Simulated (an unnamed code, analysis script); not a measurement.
## LiMnO2: non-collinear orders

Do the moments of LiMnO2 prefer to cant? Several patterns are started on spinors.

Method: PBE, PAW set soft_2, in the unnamed code.

This is a report of a sequence of runs, with most program output left out.

In doubt: warnings of the run leave room for a lower electronic state (step 2), so energies may not be the lowest and differences between runs may mislead.

**1. The structure**

Symmetry: C2/m, No. 12, monoclinic system. The conventional cell has a = 5.441 Å, b = 2.810 Å, c = 5.358 Å, α = 90.00°, β = 116.23°, γ = 90.00°. Nearest to Li lie 6 O at 2.09 to 2.26 Å. Nearest to Mn lie 6 O at 1.92 to 2.33 Å. Nearest to O lie 3 Mn at 1.92 to 2.33 Å and 3 Li at 2.09 to 2.26 Å. Farther neighbours and most contacts between anions are not listed.

The cell comes from the Materials Project, a database of computed structures, and the real compound, where it exists, may take another one.

The cell of this run holds 12 atoms, 3 of them with a starting moment; values «a cell» refer to the cell of the run in question.

**2. The collinear state**

A collinear run comes first: it shows whether moments survive, and how large they are.

input.yaml

```yaml
crystal:
  lattice:
    - [2.7203706519, -4.214811735, 0.0]
    - [2.7203706519, 4.214811735, 0.0]
    - [-2.3676886048, 0.0, 4.8062556516]
  atoms:
    - { symbol: Li, position: [0.5, 0.5, 0.5] }
    - { symbol: Li, position: [0.8333333333, 0.1666666667, 0.5] }
    - { symbol: Li, position: [0.1666666667, 0.8333333333, 0.5] }
    - { symbol: Mn, position: [0.0, 0.0, 0.0], spin: 4.5 }
    - { symbol: Mn, position: [0.3333333333, 0.6666666667, 0.0], spin: 4.5 }
    - { symbol: Mn, position: [0.6666666667, 0.3333333333, 0.0], spin: 4.5 }
    - { symbol: O, position: [0.72637246, 0.72637246, 0.23376538] }
    - { symbol: O, position: [0.0597057933, 0.3930391267, 0.23376538] }
    - { symbol: O, position: [0.3930391267, 0.0597057933, 0.23376538] }
    - { symbol: O, position: [0.27362754, 0.27362754, 0.76623462] }
    - { symbol: O, position: [0.6069608733, 0.9402942067, 0.76623462] }
    - { symbol: O, position: [0.9402942067, 0.6069608733, 0.76623462] }
magnetization:
  spin_polarized: true
kpoints:
  mp_grid: { grid: [3, 3, 3] }
hamiltonian:
  xc: pbe
scf:
  occupations: { method: fermi_dirac, width: 0.02 }
  max_iter: 120
  convergence: { dr2_threshold: 1.0e-08 }
output:
  write_density: true
  write_potential: true
  elf: true
  volumetric_format: npy
```

Run with:

```console
$ dft run input.yaml --threads 4 --pin off --max-ram 8192MiB --backend cpu --events-out ev --progress --plain --runs-dir out
```

The job ended after 4.2 s (4 threads of Arm Neoverse V2, shared host; peak memory 0.53 GiB).

Spin moment in the atom's sphere by atom:

```csv
atom,spin moment in the atom's sphere (μB)
Li1,0.00
Li2,0.00
Li3,0.00
Mn4,3.14
Mn5,3.14
Mn6,3.14
O7,0.13
O8,0.13
O9,0.13
O10,0.13
O11,0.13
O12,0.13
```

Tables count atoms from 1; parts of the log count from 0.

The run ends ferromagnetic, with a net moment of 12 μB a cell. Only this order was typed.

Spin density in the ab plane at fractional z = 0.000, with atoms of Mn within 0.2 Å of it.

Ten even steps from '0' (0.0 e/Å³) to '9' (6.6 e/Å³), each cell a mean:
```
51000000000026
10000000000012
00000110000000
00014620000000
00038720000000
00035300000000
00001000000000
00000000022100
00000000376100
00000001584000
00000000331000
00000000000000
43000000000001
94000000000015
```
Columns run along a (5.0 Å), rows up along b (5.0 Å). Atoms in or near the plane, at fractional coordinates: Mn at (0.00, 0.00), Mn at (0.33, 0.67), Mn at (0.67, 0.33).

Valence density in the ab plane at fractional z = 0.000, with atoms of Mn within 0.2 Å of it. It is the smooth field of the valence electrons, not physical close to the nuclei.

Ten even steps from '_' (0 e/Å³) to '@' (24 e/Å³), each cell a mean:
```
**..____________________..**
..________________________..
__________....______________
______..==**::______________
______--%%%%::______________
______::++--________________
____________________________
__________________::::..____
________________--%%**..____
________________++%%==______
________________::--..______
____________________________
==--______________________..
@@==____________________..**
```
Columns run along a (5.0 Å), rows up along b (5.0 Å). Atoms in or near the plane, at fractional coordinates: Mn at (0.00, 0.00), Mn at (0.33, 0.67), Mn at (0.67, 0.33).

ELF in the ab plane at fractional z = 0.000, with atoms of Mn within 0.2 Å of it. It is the smooth field of the valence electrons, not physical close to the nuclei.

Ten even steps from '0' (0.10) to '9' (0.88), each cell a mean:
```
85011100010158
41000000000145
00002441000011
11037861010000
20169950121001
00268620110000
00133100001100
00000000256400
10001201698401
10001103897201
00000003663001
23100001210000
77300000001015
97201100021048
```
Columns run along a (5.0 Å), rows up along b (5.0 Å). Atoms in or near the plane, at fractional coordinates: Mn at (0.00, 0.00), Mn at (0.33, 0.67), Mn at (0.67, 0.33).

Signs and angles in the names of the patterns follow the order of the magnetic atoms in the input, which need not be their order in space.

**3. Start: ferro**

The parallel pattern comes first.

input.yaml

```yaml
crystal:
  lattice:
    - [2.7203706519, -4.214811735, 0.0]
    - [2.7203706519, 4.214811735, 0.0]
    - [-2.3676886048, 0.0, 4.8062556516]
  atoms:
    - { symbol: Li, position: [0.5, 0.5, 0.5] }
    - { symbol: Li, position: [0.8333333333, 0.1666666667, 0.5] }
    - { symbol: Li, position: [0.1666666667, 0.8333333333, 0.5] }
    - { symbol: Mn, position: [0.0, 0.0, 0.0], spin: 3.14, spin_axis: [0.0, 0.0, 1.0] }
    - { symbol: Mn, position: [0.3333333333, 0.6666666667, 0.0], spin: 3.14, spin_axis: [0.0, 0.0, 1.0] }
    - { symbol: Mn, position: [0.6666666667, 0.3333333333, 0.0], spin: 3.14, spin_axis: [0.0, 0.0, 1.0] }
    - { symbol: O, position: [0.72637246, 0.72637246, 0.23376538] }
    - { symbol: O, position: [0.0597057933, 0.3930391267, 0.23376538] }
    - { symbol: O, position: [0.3930391267, 0.0597057933, 0.23376538] }
    - { symbol: O, position: [0.27362754, 0.27362754, 0.76623462] }
    - { symbol: O, position: [0.6069608733, 0.9402942067, 0.76623462] }
    - { symbol: O, position: [0.9402942067, 0.6069608733, 0.76623462] }
kpoints:
  mp_grid: { grid: [3, 3, 3] }
hamiltonian:
  xc: pbe
scf:
  occupations: { method: fermi_dirac, width: 0.02 }
  max_iter: 120
  convergence: { dr2_threshold: 1.0e-08 }
basis:
  ecutwfc: 420.0
magnetization:
  noncollinear: true
  spin_orbit: true
output:
  hubbard: { sites: [{ species: Mn, l: d }] }
```

Run with:

```console
$ dft run input.yaml --threads 1 --pin off --max-ram 2048MiB --backend cpu --events-out ev --progress --plain --runs-dir out
```

Run time: 2.4 min. Hardware: 1 thread; peak memory 0.74 GiB.

It ends ferromagnetic; the largest site carries 3.14 μB.

Spin moment in the atom's sphere by atom:

```csv
atom,x (μB),y (μB),z (μB),size
Li1,0.00,0.00,0.00,0.00
Li2,0.00,0.00,0.00,0.00
Li3,0.00,0.00,0.00,0.00
Mn4,-2.68,0.00,1.64,3.14
Mn5,-2.68,0.00,1.64,3.14
Mn6,-2.68,0.00,1.64,3.14
O7,-0.11,0.00,0.07,0.13
O8,-0.11,0.00,0.07,0.13
O9,-0.11,0.00,0.07,0.13
O10,-0.11,0.00,0.07,0.13
O11,-0.11,0.00,0.07,0.13
O12,-0.11,0.00,0.07,0.13
```

**4. Start: collinear ++-**

A symmetric pattern; a run keeps it where it is stationary.

Changes to input.yaml since step 3:

```diff
@@ -11,3 +11,3 @@
     - { symbol: Mn, position: [0.3333333333, 0.6666666667, 0.0], spin: 3.14, spin_axis: [0.0, 0.0, 1.0] }
-    - { symbol: Mn, position: [0.6666666667, 0.3333333333, 0.0], spin: 3.14, spin_axis: [0.0, 0.0, 1.0] }
+    - { symbol: Mn, position: [0.6666666667, 0.3333333333, 0.0], spin: 3.14, spin_axis: [0.0, 0.0, -1.0] }
     - { symbol: O, position: [0.72637246, 0.72637246, 0.23376538] }
@@ -33 +33,5 @@
   hubbard: { sites: [{ species: Mn, l: d }] }
+  write_density: true
+  write_potential: true
+  elf: true
+  volumetric_format: npy
```

Run time: 2.5 min. Hardware: 1 thread; peak memory 0.78 GiB.

It ends ferrimagnetic; the largest site carries 3.08 μB.

Spin moment in the atom's sphere by atom:

```csv
atom,x (μB),y (μB),z (μB),size
Li1,0.00,0.00,0.00,0.00
Li2,0.00,0.00,0.00,0.00
Li3,0.00,0.00,0.00,0.00
Mn4,-2.65,0.00,1.56,3.08
Mn5,-2.65,0.00,1.56,3.08
Mn6,2.59,0.00,-1.53,3.01
O7,-0.05,0.00,0.03,0.05
O8,-0.05,0.00,0.03,0.05
O9,-0.02,0.00,0.01,0.02
O10,-0.05,0.00,0.03,0.05
O11,-0.05,0.00,0.03,0.05
O12,-0.02,0.00,0.01,0.02
```

**5. Start: 120 degrees in the xy plane**

Changes to input.yaml since step 4:

```diff
@@ -9,5 +9,5 @@
     - { symbol: Li, position: [0.1666666667, 0.8333333333, 0.5] }
-    - { symbol: Mn, position: [0.0, 0.0, 0.0], spin: 3.14, spin_axis: [0.0, 0.0, 1.0] }
-    - { symbol: Mn, position: [0.3333333333, 0.6666666667, 0.0], spin: 3.14, spin_axis: [0.0, 0.0, 1.0] }
-    - { symbol: Mn, position: [0.6666666667, 0.3333333333, 0.0], spin: 3.14, spin_axis: [0.0, 0.0, -1.0] }
+    - { symbol: Mn, position: [0.0, 0.0, 0.0], spin: 3.14, spin_axis: [1.0, 0.0, 0.0] }
+    - { symbol: Mn, position: [0.3333333333, 0.6666666667, 0.0], spin: 3.14, spin_axis: [-0.5, 0.866025, 0.0] }
+    - { symbol: Mn, position: [0.6666666667, 0.3333333333, 0.0], spin: 3.14, spin_axis: [-0.5, -0.866025, 0.0] }
     - { symbol: O, position: [0.72637246, 0.72637246, 0.23376538] }
@@ -33,5 +33 @@
   hubbard: { sites: [{ species: Mn, l: d }] }
-  write_density: true
-  write_potential: true
-  elf: true
-  volumetric_format: npy
```

The job ended after 5.1 min (1 thread; peak memory 0.87 GiB).

It ends coplanar compensated; the largest site carries 3.05 μB.

Spin moment in the atom's sphere by atom:

```csv
atom,x (μB),y (μB),z (μB),size
Li1,0.00,0.00,0.00,0.00
Li2,0.00,0.00,0.00,0.00
Li3,0.00,0.00,0.00,0.00
Mn4,2.61,0.00,-1.56,3.05
Mn5,-1.32,2.63,0.79,3.05
Mn6,-1.32,-2.63,0.79,3.05
O7,0.02,0.00,-0.01,0.02
O8,-0.01,0.02,0.01,0.02
O9,-0.01,-0.02,0.01,0.02
O10,0.02,0.00,-0.01,0.02
O11,-0.01,0.02,0.00,0.02
O12,-0.01,-0.02,0.00,0.02
```

Between step 3 and this run (coplanar compensated and other starting moments) the value for the largest spin moment in the atom's sphere moves from 3.14 μB to 3.05 μB (-3 %).

**6. Start: 120 degrees, along the triangle's medians**

input.yaml, the sections that differ from step 5:

```yaml
crystal:
  lattice:
    - [2.7203706519, -4.214811735, 0.0]
    - [2.7203706519, 4.214811735, 0.0]
    - [-2.3676886048, 0.0, 4.8062556516]
  atoms:
    - { symbol: Li, position: [0.5, 0.5, 0.5] }
    - { symbol: Li, position: [0.8333333333, 0.1666666667, 0.5] }
    - { symbol: Li, position: [0.1666666667, 0.8333333333, 0.5] }
    - { symbol: Mn, position: [0.0, 0.0, 0.0], spin: 3.14, spin_axis: [-0.542287, 0.840193, 0.0] }
    - { symbol: Mn, position: [0.3333333333, 0.6666666667, 0.0], spin: 3.14, spin_axis: [-0.542287, -0.840193, 0.0] }
    - { symbol: Mn, position: [0.6666666667, 0.3333333333, 0.0], spin: 3.14, spin_axis: [1.0, 0.0, 0.0] }
    - { symbol: O, position: [0.72637246, 0.72637246, 0.23376538] }
    - { symbol: O, position: [0.0597057933, 0.3930391267, 0.23376538] }
    - { symbol: O, position: [0.3930391267, 0.0597057933, 0.23376538] }
    - { symbol: O, position: [0.27362754, 0.27362754, 0.76623462] }
    - { symbol: O, position: [0.6069608733, 0.9402942067, 0.76623462] }
    - { symbol: O, position: [0.9402942067, 0.6069608733, 0.76623462] }
# kpoints, hamiltonian, scf, basis, magnetization, output: as in step 5
```

It took 5.8 min on 1 thread; peak memory 0.87 GiB.

It ends coplanar compensated; the largest site carries 3.05 μB.

Spin moment in the atom's sphere by atom:

```csv
atom,x (μB),y (μB),z (μB),size
Li1,0.00,0.00,0.00,0.00
Li2,0.00,0.00,0.00,0.00
Li3,0.00,0.00,0.00,0.00
Mn4,-1.32,2.63,0.79,3.05
Mn5,-1.32,-2.63,0.79,3.05
Mn6,2.62,0.00,-1.56,3.05
O7,-0.01,0.02,0.01,0.02
O8,-0.01,-0.02,0.01,0.02
O9,0.02,0.00,-0.01,0.02
O10,-0.01,0.02,0.00,0.02
O11,-0.01,-0.02,0.00,0.02
O12,0.02,0.00,-0.01,0.02
```

**7. Start: random 1**

Random directions favour no pattern, so the moments can find one that was not thought of.

input.yaml, the sections that differ from step 6:

```yaml
crystal:
  lattice:
    - [2.7203706519, -4.214811735, 0.0]
    - [2.7203706519, 4.214811735, 0.0]
    - [-2.3676886048, 0.0, 4.8062556516]
  atoms:
    - { symbol: Li, position: [0.5, 0.5, 0.5] }
    - { symbol: Li, position: [0.8333333333, 0.1666666667, 0.5] }
    - { symbol: Li, position: [0.1666666667, 0.8333333333, 0.5] }
    - { symbol: Mn, position: [0.0, 0.0, 0.0], spin: 3.14, spin_axis: [0.882647, -0.259218, 0.392097] }
    - { symbol: Mn, position: [0.3333333333, 0.6666666667, 0.0], spin: 3.14, spin_axis: [0.861255, -0.494433, 0.117369] }
    - { symbol: Mn, position: [0.6666666667, 0.3333333333, 0.0], spin: 3.14, spin_axis: [-0.8064, 0.473376, -0.35445] }
    - { symbol: O, position: [0.72637246, 0.72637246, 0.23376538] }
    - { symbol: O, position: [0.0597057933, 0.3930391267, 0.23376538] }
    - { symbol: O, position: [0.3930391267, 0.0597057933, 0.23376538] }
    - { symbol: O, position: [0.27362754, 0.27362754, 0.76623462] }
    - { symbol: O, position: [0.6069608733, 0.9402942067, 0.76623462] }
    - { symbol: O, position: [0.9402942067, 0.6069608733, 0.76623462] }
# kpoints, hamiltonian, scf, basis, magnetization, output: as in step 6
```

Run time: 20 min. Hardware: 1 thread; peak memory 1.1 GiB.

It ends coplanar compensated; the largest site carries 3.05 μB.

**8. Start: random 2**

input.yaml, the sections that differ from step 7:

```yaml
crystal:
  lattice:
    - [2.7203706519, -4.214811735, 0.0]
    - [2.7203706519, 4.214811735, 0.0]
    - [-2.3676886048, 0.0, 4.8062556516]
  atoms:
    - { symbol: Li, position: [0.5, 0.5, 0.5] }
    - { symbol: Li, position: [0.8333333333, 0.1666666667, 0.5] }
    - { symbol: Li, position: [0.1666666667, 0.8333333333, 0.5] }
    - { symbol: Mn, position: [0.0, 0.0, 0.0], spin: 3.14, spin_axis: [0.525041, -0.438629, 0.72934] }
    - { symbol: Mn, position: [0.3333333333, 0.6666666667, 0.0], spin: 3.14, spin_axis: [0.11421, 0.90415, 0.411666] }
    - { symbol: Mn, position: [0.6666666667, 0.3333333333, 0.0], spin: 3.14, spin_axis: [-0.398204, -0.855593, -0.330748] }
    - { symbol: O, position: [0.72637246, 0.72637246, 0.23376538] }
    - { symbol: O, position: [0.0597057933, 0.3930391267, 0.23376538] }
    - { symbol: O, position: [0.3930391267, 0.0597057933, 0.23376538] }
    - { symbol: O, position: [0.27362754, 0.27362754, 0.76623462] }
    - { symbol: O, position: [0.6069608733, 0.9402942067, 0.76623462] }
    - { symbol: O, position: [0.9402942067, 0.6069608733, 0.76623462] }
# kpoints, hamiltonian, scf, basis, magnetization, output: as in step 7
```

The job ended after 34 min (1 thread; peak memory 1.1 GiB).

It ends coplanar compensated; the largest site carries 3.05 μB.

**9. Start: umbrella**

input.yaml, the sections that differ from step 8:

```yaml
crystal:
  lattice:
    - [2.7203706519, -4.214811735, 0.0]
    - [2.7203706519, 4.214811735, 0.0]
    - [-2.3676886048, 0.0, 4.8062556516]
  atoms:
    - { symbol: Li, position: [0.5, 0.5, 0.5] }
    - { symbol: Li, position: [0.8333333333, 0.1666666667, 0.5] }
    - { symbol: Li, position: [0.1666666667, 0.8333333333, 0.5] }
    - { symbol: Mn, position: [0.0, 0.0, 0.0], spin: 3.14, spin_axis: [0.894427, 0.0, 0.447214] }
    - { symbol: Mn, position: [0.3333333333, 0.6666666667, 0.0], spin: 3.14, spin_axis: [-0.447214, 0.774597, 0.447214] }
    - { symbol: Mn, position: [0.6666666667, 0.3333333333, 0.0], spin: 3.14, spin_axis: [-0.447214, -0.774597, 0.447214] }
    - { symbol: O, position: [0.72637246, 0.72637246, 0.23376538] }
    - { symbol: O, position: [0.0597057933, 0.3930391267, 0.23376538] }
    - { symbol: O, position: [0.3930391267, 0.0597057933, 0.23376538] }
    - { symbol: O, position: [0.27362754, 0.27362754, 0.76623462] }
    - { symbol: O, position: [0.6069608733, 0.9402942067, 0.76623462] }
    - { symbol: O, position: [0.9402942067, 0.6069608733, 0.76623462] }
# kpoints, hamiltonian, scf, basis, magnetization, output: as in step 8
```

Elapsed: 5.2 min, on 1 thread; peak memory 0.87 GiB.

It ends coplanar compensated; the largest site carries 3.05 μB.

**10. Side runs that gave no result**

| changed | outcome |
| --- | --- |
| kpoints.mp_grid.grid; hamiltonian.hubbard | cut off at the time limit |

**11. Ranking**

The last two columns average e·e over the pairs of the two nearest shells of magnetic atoms: 1 is parallel, −1 opposed.

The states reached:

```csv
start,final state,energy (meV/magnetic atom),net moment (μB/cell),mean moment (μB),least moment (μB),typed angles to the first (deg),final angles to the first (deg),triple product of the first three,"mean cosine, nearest magnetic neighbours",second shell
ferro,ferromagnetic,136.6,11.99,3.14,3.14,0 0,0 0,0,1,1
collinear ++-,ferrimagnetic,14.08,3.996,3.055,3.01,0 180,0 180,0,-0.33,-0.33
120 degrees in the xy plane,coplanar compensated,0.0142,0.0381,3.047,3.046,120 120,120 120,1.00e-4,-0.5,-0.5
"120 degrees, along the triangle's medians",coplanar compensated,0.0142,0.0392,3.047,3.046,114 123,119 120,1.00e-4,-0.5,-0.5
random 1,coplanar compensated,0.0013,0.0421,3.047,3.046,21 167,119 120,3.00e-4,-0.5,-0.5
random 2,coplanar compensated,0,0.0431,3.047,3.046,92 94,120 121,1.00e-4,-0.5,-0.5
umbrella,coplanar compensated,0.0142,0.0329,3.047,3.046,102 102,120 120,0,-0.5,-0.5
```

**12. Results**

```json
{"lowest state found": "coplanar compensated", "mean cosine between nearest magnetic neighbours there": "-0.5", "net moment of the lowest state": "0.0431 μB a cell", "mean moment in the lowest state": "3.05 μB"}
```

What this shows: The lowest state found is coplanar compensated, reached from the start «random 2», 14.1 meV a magnetic atom under the next one (ferrimagnetic). The lowest collinear state among those run (ferrimagnetic) lies 14.1 meV a magnetic atom above a non-collinear one. 5 of the 7 converged starts end within 0.1 meV of the lowest. 4 starts left the typed angles, so their energies belong to the state reached. With spin–orbit coupling the moments' directions in the crystal count. Only the listed patterns were tried. The 7 spinor runs took 75 min of wall time, added up. Without a U, semilocal functionals delocalise the d or f electrons of such compounds, which shrinks moments, overestimates superexchange, narrows or closes the gap and can change the order.

[Logs and program files are shortened in this print: banners, set-up blocks, solver, clock and traceback lines can be left out without a mark of their own.]

[Logs are printed without paths, hosts, clocks, repeated set-up lines and the standing remarks that a program may print on its own settings, such as how far it seeks lower states.]

[Hosts, paths, dates, database ids (printed as entryN), source tags and the programs' standing remarks are cut or masked in the printed files.]
